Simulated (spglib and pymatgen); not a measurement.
## Sr(Ag2Sb)2 in R-3m

Space group R-3m, hexagonal axes (No. 166); a = 4.751 Å, b = 4.751 Å, c = 25.317 Å, α = 90.00°, β = 90.00°, γ = 120.00°

```json
[
 {"atom": "Sr", "site": "3a", "symmetry": "-3m", "x": "0.0000", "y": "0.0000", "z": "0.0000"},
 {"atom": "Ag", "site": "6c", "symmetry": "3m", "x": "0.0000", "y": "0.0000", "z": "0.1429"},
 {"atom": "Ag", "site": "6c", "symmetry": "3m", "x": "0.0000", "y": "0.0000", "z": "0.4358"},
 {"atom": "Sb", "site": "6c", "symmetry": "3m", "x": "0.0000", "y": "0.0000", "z": "0.2547"}
]
```

Q: Do the factor-group analysis of the Γ-point phonons.

A: Point group -3m, 7 atoms in the primitive cell, 21 modes. Γ = 3A1g + 3Eg + 4A2u + 4Eu. Acoustic: A2u + Eu. IR active: 3A2u + 3Eu. Raman active: 3A1g + 3Eg. Silent: none. (Labels as in phonopy's character tables, standard setting.)

Q: Can this crystal be polar, piezoelectric or chiral, and how many independent tensor components has it?

A: 
| Item | Result |
|---|---|
| Point group | -3m |
| Centre of inversion | yes |
| Chiral (Sohncke) group | no |
| Spontaneous polarisation | forbidden |
| Dielectric tensor | 2 independent; non-zero ε11, ε22, ε33 |
| Piezoelectric tensor | all zero |
| Elastic tensor | 6 independent; non-zero C11, C12, C13, C14, C22, C23, C24, C33, C44, C55, C56, C66 |

(Cartesian frame: a along x, b in the xy plane; Voigt indices.)

The structure is the DFT-relaxed one (GGA, GGA+U or r2SCAN) of Materials Project entry mp-1077980. Analysis: spglib and pymatgen, 0.01 Å.
